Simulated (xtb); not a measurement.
tellurophene (C4H4Te), singlet, geometry from GFN2-xTB; xtb 6.7.1 with GFN2-xTB with GBSA(water).

Input for xtb:
```
$ xtb mol.xyz --gfn 2 --gbsa water --json

# file mol.xyz
9

C      0.51514840    -1.96389458    -0.63114858
C     -0.89984360    -1.82959129    -0.60289761
C     -1.40051607    -0.63668794    -0.22155622
Te     0.07551653     0.74466981     0.24224604
C      1.24591129    -0.88787232    -0.27439338
H      0.97480673    -2.89421104    -0.92779972
H     -1.53762454    -2.65574482    -0.87763785
H     -2.44786994    -0.40604627    -0.15809830
H      2.31962786    -0.85855104    -0.25328362
```

Output, abridged:

```
   ID    Z sym.   atoms
    1    6 C      1-3, 5
    2   52 Te     4
    3    1 H      6-9

           -------------------------------------------------
          |                Calculation Setup                |
           -------------------------------------------------

           -------------------------------------------------
          |                 G F N 2 - x T B                 |
           -------------------------------------------------

      * Solvation model:               GBSA
        Solvent                        water
        Parameter file                 internal GFN2-xTB/GBSA
        Dielectric constant                8.0200E+01
        Reference state                gsolv [1 M gas/solution]
        Free energy shift                  1.8574E-03 Eh       1.1656E+00 kcal/mol
        Temperature                        2.9815E+02 K
        Density                            1.0000E+00 kg/L
        Solvent mass                       1.8000E+01 g/mol
        Interaction kernel             Still
        Born radius scaling (c1)           1.5524E+00
        Born radii integrator          GBOBC
        Born offset                        2.4628E-02 a0       4.6540E-02 AA
        H-bond correction              true
        Ion screening                  false
        Surface tension                    1.0000E-05 Eh       1.5569E+01 dyn/cm
        Grid points                               230 per atom

          ...................................................
          :                      SETUP                      :
          :.................................................:
          :  # basis functions                  30          :
          :  # atomic orbitals                  29          :
          :  # shells                           15          :
          :  # electrons                        26          :
          :  max. iterations                   250          :
          :  Hamiltonian                  GFN2-xTB          :
          :  restarted?                      false          :
          :  GBSA solvation                   true          :
          :  PC potential                    false          :
          :  electronic temp.          300.0000000     K    :
          :  accuracy                    1.0000000          :
          :  -> integral cutoff          0.2500000E+02      :
          :  -> integral neglect         0.1000000E-07      :
          :  -> SCF convergence          0.1000000E-05 Eh   :
          :  -> wf. convergence          0.1000000E-03 e    :
          :  Broyden damping             0.4000000          :
          :  net charge                          0          :
          :  unpaired electrons                  0          :
          ...................................................

 iter      E             dE          RMSdq      gap      omega  full diag
   1    -13.7753597 -0.137754E+02  0.543E+00    3.80       0.0  T
   2    -13.5629277  0.212432E+00  0.563E+00    2.69       1.0  T
   3    -13.7847006 -0.221773E+00  0.305E+00    3.78       1.0  T
   4    -13.8381350 -0.534344E-01  0.129E+00    3.55       1.0  T
   5    -13.8380258  0.109227E-03  0.125E+00    3.54       1.0  T
   6    -13.8382481 -0.222301E-03  0.311E-01    3.57       1.0  T
   7    -13.8382912 -0.431290E-04  0.194E-01    3.58       1.0  T
   8    -13.8382852  0.597325E-05  0.111E-01    3.58       1.0  T
   9    -13.8382924 -0.718863E-05  0.263E-02    3.58       1.3  T
  10    -13.8382931 -0.676188E-06  0.520E-03    3.58       6.4  T
  11    -13.8382931 -0.145248E-07  0.345E-03    3.58       9.7  T
  12    -13.8382931 -0.112163E-07  0.676E-04    3.58      49.3  T
  13    -13.8382931 -0.978616E-09  0.309E-05    3.58    1077.5  T

   *** convergence criteria satisfied after 13 iterations ***

         :::::::::::::::::::::::::::::::::::::::::::::::::::::
         ::                     SUMMARY                     ::
         :::::::::::::::::::::::::::::::::::::::::::::::::::::
[...]
         :: total energy             -13.631193825537 Eh    ::
[...]
        11        2.0000           -0.4212716             -11.4634
        12        2.0000           -0.3844491             -10.4614
        13        2.0000           -0.3731209             -10.1531 (HOMO)
        14                         -0.2414838              -6.5711 (LUMO)
        15                         -0.2138658              -5.8196
        16                         -0.1539810              -4.1900
        17                         -0.1165519              -3.1715
        18                          0.0326172               0.8876
        19                          0.0567439               1.5441
        20                          0.0603471               1.6421
        21                          0.1437289               3.9111
        22                          0.1528165               4.1583
        23                          0.2225334               6.0554
        24                          0.2458226               6.6892
       ...                                ...                  ...
        29                          0.6617787              18.0079
      -------------------------------------------------------------
                  HL-Gap            0.1316371 Eh            3.5820 eV
             Fermi-level           -0.3073023 Eh           -8.3621 eV

     #   Z          covCN         q      C6AA      α(0)
     1   6 C        3.065    -0.046    29.068     8.841
     2   6 C        3.065    -0.046    29.068     8.841
     3   6 C        2.838    -0.070    29.744     8.938
     4  52 Te       2.119     0.087   414.537    37.630
     5   6 C        2.838    -0.070    29.744     8.938
     6   1 H        0.926     0.034     2.531     2.488
     7   1 H        0.926     0.034     2.531     2.488
     8   1 H        0.926     0.039     2.467     2.456
     9   1 H        0.926     0.039     2.467     2.456

 Mol. C6AA /au·bohr⁶  :       2329.694595
 Mol. C8AA /au·bohr⁸  :     117676.181158
 Mol. α(0) /au        :         83.074362

Wiberg/Mayer (AO) data.
largest (>0.10) Wiberg bond orders for each atom

 ---------------------------------------------------------------------------
     #   Z sym  total        # sym  WBO       # sym  WBO       # sym  WBO
 ---------------------------------------------------------------------------
     1   6 C    3.990 --     5 C    1.705     2 C    1.228     6 H    0.960
     2   6 C    3.990 --     3 C    1.705     1 C    1.228     7 H    0.960
     3   6 C    3.971 --     2 C    1.705     4 Te   1.148     8 H    0.972
                             5 C    0.125
     4  52 Te   2.515 --     5 C    1.148     3 C    1.148
     5   6 C    3.971 --     1 C    1.705     4 Te   1.148     9 H    0.972
                             3 C    0.125
     6   1 H    0.999 --     1 C    0.960
     7   1 H    0.999 --     2 C    0.960
     8   1 H    0.999 --     3 C    0.972
     9   1 H    0.999 --     5 C    0.972
 ---------------------------------------------------------------------------

Topologies differ in total number of bonds
Writing topology from bond orders to xtbtopo.mol

molecular dipole:
                 x           y           z       tot (Debye)
 q only:        0.021       0.205       0.067
   full:        0.007       0.068       0.022       0.183
molecular quadrupole (traceless):
                xx          xy          yy          xz          yz          zz
 q only:        0.533      -0.025       0.197       0.007       0.335      -0.730
  q+dip:        2.203      -0.104       0.825       0.028       1.395      -3.028
   full:        2.306      -0.125       0.719       0.022       1.355      -3.024

           -------------------------------------------------
          | TOTAL ENERGY              -13.631193825537 Eh   |
          | GRADIENT NORM               0.000839336659 Eh/α |
          | HOMO-LUMO GAP               3.582028382276 eV   |
           -------------------------------------------------

normal termination of xtb
```
